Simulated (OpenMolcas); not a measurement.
Spin-orbit levels of [CeBr6]3-

[CeBr6]3-, a model complex in vacuum: octahedral, Ce–Br 3.00 Å; shape imposed, not necessarily the one it adopts.

```xyz
7

Ce     0.0000     0.0000     0.0000
Br     3.0000     0.0000     0.0000
Br    -3.0000     0.0000     0.0000
Br     0.0000     3.0000     0.0000
Br     0.0000    -3.0000     0.0000
Br     0.0000     0.0000     3.0000
Br     0.0000     0.0000    -3.0000
```

Levels from state-averaged CASSCF(1,7) on the 4f orbitals, ANO-RCC-VDZP on Ce and ANO-RCC-VDZ on Br, scalar-relativistic DKH2, RICD integrals (OpenMolcas 26.06), with spin-orbit coupling by RASSI and atomic mean-field integrals over 14 states.

```
E (cm⁻¹)  states    J  spin-free parts
--------  ------  ---  ---------------
0.0            2  5/2         2F 100 %
321            4  5/2         2F 100 %
2350           2  7/2         2F 100 %
2610           4  7/2         2F 100 %
2830           2  7/2         2F 100 %
```

The minimal active space holds the metal's open shell only. Bond lengths were set by rule and not optimised; energies are vertical at this geometry. CASSCF on this space leaves out dynamic correlation. Anions stand alone here, with no counter-ions or solvent.
